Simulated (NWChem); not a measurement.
Species: C₆H₁₃O, doublet; SMILES C([C](O)C)C(C)C

```xyz
20

C      0.8692    -1.8725     0.8828
C     -0.0413    -1.3167    -0.1616
O     -0.6123    -2.2158    -1.0405
C      0.1867     0.0241    -0.7827
C      0.2271     1.2147     0.1973
C      0.5713     2.5116    -0.5435
C     -1.0861     1.3475     0.9760
H      1.1105    -1.1158     1.6554
H      1.8462    -2.2295     0.4600
H      0.4110    -2.7400     1.4088
H     -0.6471    -3.0853    -0.5997
H     -0.6208     0.1900    -1.5297
H      1.1415     0.0207    -1.3748
H      1.0439     1.0222     0.9310
H      0.6407     3.3709     0.1542
H     -0.2096     2.7541    -1.2958
H      1.5381     2.4304    -1.0815
H     -1.3375     0.4046     1.5025
H     -1.0343     2.1648     1.7241
H     -1.9274     1.5744     0.2864
```
Atoms are numbered in this order, from 1.

Program: NWChem. Pople sets run with spherical d functions. Spin-unrestricted. All runs use the structure optimised with PBE-D3(BJ)/def2-SVP, spin-unrestricted. No frequency run checked for a minimum. No stability test was run on the SCF state. Vzz is the largest principal value of the second derivative of the potential at the nucleus (NWChem prints the opposite sign); η is the asymmetry. Non-relativistic.

```csv
level,Vzz O3 (a.u.),η O3
UHF/6-31G*,1.678,0.97
UHF/def2-SVP,1.742,0.93
PBE/def2-SVP,1.530,0.83
```
